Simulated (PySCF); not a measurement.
Gas-phase reaction: HCOOH + CH₃CHO (ethanal) ⇌ C₂H₅OH + CO₂

Method: PySCF energies plus ideal-gas RRHO corrections (1 bar). The comparison is the NASA 1993 polynomial table, which mixes measured and estimated data. S°(298 K) at PBE0/def2-TZVP differs from the NASA 1993 table for C₂H₅OH (-11 J/mol/K); whether the harmonic model or the table's entry is off was not settled. † marks an energy on the PBE0/def2-TZVP geometry and frequencies; other levels use their own. CCSD(T) freezes the core. 6-31G* has spherical d functions here. All species are closed-shell singlets. B3LYP is the form with VWN-RPA correlation. No R ln 2 is added for the mirror-image form of C₂H₅OH. CCSD(T) isn't extrapolated to the basis-set limit; its ΔH°(298 K) is -84.7 kJ in def2-SVP and -85.4 kJ in def2-TZVPP. The harmonic model lacks anharmonicity and excited electronic states, which grow with temperature; levels with a mode under 35 cm⁻¹ are left out. Internal rotation in HCOOH, CH₃CHO (ethanal), C₂H₅OH is treated as a harmonic vibration of one conformer, which makes the entropy rough.

log10 K (1 bar standard state):

```csv
T (K),table,B3LYP/6-31G*,B3LYP/def2-TZVP†,BLYP/def2-TZVP†,CCSD(T)/def2-SVP†
1000,3.4,2.4,2.8,2.6,3.1
1400,2.1,1.4,1.6,1.5,1.8
1600,1.7,1.1,1.3,1.1,1.4
2000,1.2,0.6,0.8,0.7,0.9
2500,0.7,0.3,0.4,0.3,0.5
```
Ten kJ in ΔG° is worth 0.52 decades in K at 1000 K and 0.21 at 2500 K.
